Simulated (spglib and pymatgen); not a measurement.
Space group Cmcm (No. 63); a = 4.0518 Å, b = 13.1751 Å, c = 9.1769 Å, α = β = γ = 90.00°

| atom | site | symmetry | x | y | z |
|---|---|---|---|---|---|
| Sm | 4c | m2m | 0.0000 | 0.2424 | 0.2500 |
| Br | 8f | m.. | 0.0000 | 0.1492 | 0.5666 |
| Br | 4c | m2m | 0.0000 | 0.5878 | 0.2500 |

### Question
Treat the ions as point charges Sm +3, Br -1: what are the Madelung potentials and the lattice sum per formula unit?

### Answer
Ewald energy -42.51 eV per SmBr3 (-4102 kJ/mol). Potentials: Sm (4c) -19.70 V, Br (8f) 9.12 V, Br (4c) 7.70 V (zero of potential: the cell average). This is the point-charge term alone, without repulsion, polarisation or covalency.

Structure: Materials Project mp-27976, relaxed with DFT. Analysis: spglib and pymatgen, 0.01 Å.
